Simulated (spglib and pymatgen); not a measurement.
Space group I4/mcm (No. 140); a = b = 8.2077 Å, c = 32.5738 Å, α = β = γ = 90.00°

```json
[
 {"atom": "La", "site": "16l", "symmetry": "..m", "x": "0.3330", "y": "0.1670", "z": "0.2037"},
 {"atom": "La", "site": "16l", "symmetry": "..m", "x": "0.3289", "y": "0.1711", "z": "0.0732"},
 {"atom": "La", "site": "8f", "symmetry": "4..", "x": "0.0000", "y": "0.0000", "z": "0.1538"},
 {"atom": "Ga", "site": "16l", "symmetry": "..m", "x": "0.1223", "y": "0.3777", "z": "0.1351"},
 {"atom": "Ga", "site": "4a", "symmetry": "422", "x": "0.0000", "y": "0.0000", "z": "0.2500"},
 {"atom": "Br", "site": "8f", "symmetry": "4..", "x": "0.0000", "y": "0.0000", "z": "0.0558"},
 {"atom": "Br", "site": "8h", "symmetry": "m.2m", "x": "0.1428", "y": "0.3572", "z": "0.0000"}
]
```

Primitive lattice vectors (Å):
```
 -4.1039    4.1039   16.2869
  4.1039   -4.1039   16.2869
  4.1039    4.1039  -16.2869
```

Give the reciprocal lattice vectors (with 2π) and the volume of the Brillouin zone.

rows in 1/Å:
```
0.0000  0.7655  0.1929
0.7655  0.0000  0.1929
0.7655  0.7655  0.0000
```

Zone volume 0.2261 Å⁻³.

Reduce the Γ-centred 6×6×6 Monkhorst–Pack mesh by symmetry and time reversal: how many points are left?

30 of 216.

The structure is the DFT-relaxed one (GGA, GGA+U or r2SCAN) of Materials Project entry mp-680502. Worked out with spglib and pymatgen to 0.01 Å.
